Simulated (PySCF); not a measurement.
Gas-phase reaction: 2 SiH₄ + C₄H₈ (isobutene) ⇌ 2 ethylsilane

Energies from PySCF (xtb for GFN2), thermal terms from the rigid-rotor harmonic-oscillator model, ideal gas at 1 bar. † marks an energy on the PBE0/def2-TZVP geometry and frequencies; other levels use their own. MP2 freezes the core. 6-31G* has spherical d functions here. All species are closed-shell singlets. B3LYP is the form with VWN-RPA correlation. MP2 isn't extrapolated to the basis-set limit; its ΔH°(298 K) is -113.0 kJ in def2-SVP and -122.8 kJ in def2-TZVPP. The harmonic model lacks anharmonicity and excited electronic states, which grow with temperature; levels with a mode under 35 cm⁻¹ are left out. Internal rotation in C₄H₈ (isobutene), ethylsilane is treated as a harmonic vibration of one conformer, which makes the entropy rough.

| level | ΔE electronic, kJ | ΔH°(298 K), kJ | ΔS°(298 K), J/K | ΔG°(800 K), kJ |
|---|---|---|---|---|
| B3LYP/6-31G* | -124 | -102 | -103 | -21 |
| GFN2-xTB | -54 | -31 | -109 | 56 |
| HF/6-31G* | -119 | -97 | -105 | -14 |
| MP2/def2-TZVPP† | -144 | -123 | -103 | -42 |
| PBE/def2-SVP | -136 | -115 | -104 | -33 |
| PBE0/def2-QZVP† | -148 | -126 | -103 | -45 |
| ωB97X-V/def2-TZVP† | -146 | -125 | -103 | -44 |
ΔH° is lowest at PBE0/def2-QZVP† and highest at GFN2-xTB. No reference value is set beside these.
